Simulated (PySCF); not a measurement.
Gas-phase reaction: C₂H₅OH = CH₃OCH₃

Computed with PySCF (xtb for GFN2) and rigid-rotor harmonic-oscillator thermochemistry at 1 bar. 'Table' is the NASA 1993 thermochemical table (part measured, part estimated). S°(298 K) at PBE0/def2-TZVP differs from the NASA 1993 table for C₂H₅OH (-11 J/mol/K); whether the harmonic model or the table's entry is off was not settled. † marks an energy on the PBE0/def2-TZVP geometry and frequencies; other levels use their own. MP2 and CCSD(T) freeze the core. 6-31G* has spherical d functions here. All species are closed-shell singlets. No R ln 2 is added for the mirror-image form of C₂H₅OH. MP2 isn't extrapolated to the basis-set limit; its ΔH°(298 K) is 47.9 kJ in def2-SVP and 51.8 kJ in def2-TZVPP. CCSD(T) isn't extrapolated to the basis-set limit; its ΔH°(298 K) is 43.5 kJ in def2-SVP and 48.6 kJ in def2-TZVPP. The harmonic model lacks anharmonicity and excited electronic states, which grow with temperature; levels with a mode under 35 cm⁻¹ are left out. Internal rotation in C₂H₅OH, CH₃OCH₃ is treated as a harmonic vibration of one conformer, which makes the entropy rough.

```csv
level,"ΔH°(298 K), kJ",minus table,"ΔG°(1400 K), kJ"
table,50.8,-,71.3
CCSD(T)/def2-TZVPP†,48.6,-2.2,59.1
GFN2-xTB,13.4,-37.4,22.0
HF/6-31G*,28.4,-22.4,38.3
MP2/def2-SVP†,47.9,-2.9,58.3
PBE0/def2-QZVP†,49.2,-1.6,59.6
LDA/def2-TZVP†,45.5,-5.3,56.0
ωB97X-V/def2-TZVP†,43.0,-7.8,53.4
```
